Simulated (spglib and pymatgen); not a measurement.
YbZn13 in Fm-3c

Space group Fm-3c (No. 226); a = 12.216 Å, b = 12.216 Å, c = 12.216 Å, α = 90.00°, β = 90.00°, γ = 90.00°

| atom | site | symmetry | x | y | z |
|---|---|---|---|---|---|
| Yb | 8a | 432 | 0.2500 | 0.2500 | 0.2500 |
| Zn | 8b | m-3. | 0.0000 | 0.0000 | 0.0000 |
| Zn | 96i | m.. | 0.0000 | 0.1803 | 0.1211 |

How many optical modes are there at Γ, of which symmetry, and which show in IR and Raman spectra?

Point group m-3m, 28 atoms in the primitive cell, 84 modes. Γ = 2A1g + 2A2g + 4Eg + 5T1g + 4T2g + A1u + A2u + 2Eu + 7T1u + 6T2u. Acoustic: T1u. IR active: 6T1u. Raman active: 2A1g + 4Eg + 4T2g. Silent: 2A2g + 5T1g + A1u + A2u + 2Eu + 6T2u. (Labels as in phonopy's character tables, standard setting.)

Which tensor components does the point group allow?


* **Point group**: m-3m
* **Centre of inversion**: yes
* **Chiral (Sohncke) group**: no
* **Spontaneous polarisation**: forbidden
* **Dielectric tensor**: 1 independent; non-zero ε11, ε22, ε33
* **Piezoelectric tensor**: all zero
* **Elastic tensor**: 3 independent; non-zero C11, C12, C13, C22, C23, C33, C44, C55, C66

(Cartesian frame: a along x, b in the xy plane; Voigt indices.)

Structure: Materials Project mp-1194047, relaxed with DFT. Worked out with spglib and pymatgen to 0.01 Å.
